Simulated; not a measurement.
Defect: O vacancy in TeO2 (P4_12_12), charge state +2. Computed with PBE, PAW (plane waves to 420 eV).

48-site cell at the relaxed PBE lattice, the Γ point alone, smearing 0.01 eV, spin-restricted, no finite-size correction. No zero-point or tunnelling terms. Spin-orbit coupling is left out. The charge state is imposed; whether it is stable for some Fermi level was not computed. Forms of the defect that were not tried may lie lower.

Barriers: single points on a 2×2×2 k-point mesh shifted by half a step at the bands' geometries (they differ from the bands' own by up to 0.09 eV, and are uncertain by about as much).

The step: a nearby O atom hops onto the vacant site. Atoms about the jump, Cartesian Å from the middle of the jump, before and after:

```tsv
atom	x0	y0	z0	x1	y1	z1
O1	-1.12	-0.42	0.41	1.12	0.42	-0.41
Te2	-0.30	-1.27	-1.08	0.10	-1.36	-1.51
Te3	2.60	1.35	1.56	2.25	1.05	0.96
O4	-0.76	-0.05	-2.46	-0.67	0.05	-2.48
O5	0.90	2.44	1.61	0.69	2.46	1.44
O6	1.82	-0.07	2.52	1.67	-0.04	2.48
O7	0.70	-2.53	1.43	0.67	-2.46	1.37
Te8	0.11	-1.43	2.88	0.06	-1.32	2.72
Te9	-2.66	1.08	0.93	-2.80	1.25	1.13
O10	-1.79	-2.55	-1.39	-1.59	-2.46	-1.57
O11	-1.76	2.48	-1.42	-1.80	2.51	-1.38
O12	3.62	-0.44	0.45	3.73	-0.53	0.56
```

**Question.** Predict the transition state.

**Answer.** 
```csv
atom,x,y,z
O1,0.17,0.09,0.16
Te2,0.10,-1.23,-1.23
Te3,2.16,1.14,1.33
O4,-0.61,-0.01,-2.55
O5,0.70,2.47,1.62
O6,1.72,-0.16,2.62
O7,0.67,-2.62,1.37
Te8,0.08,-1.49,2.80
Te9,-2.73,1.24,1.02
O10,-1.67,-2.37,-1.30
O11,-1.81,2.50,-1.42
O12,3.67,-0.41,0.46
```
It lies 0.59 eV above the start and 0.59 eV above the end. The check of the saddle point's order was inconclusive.
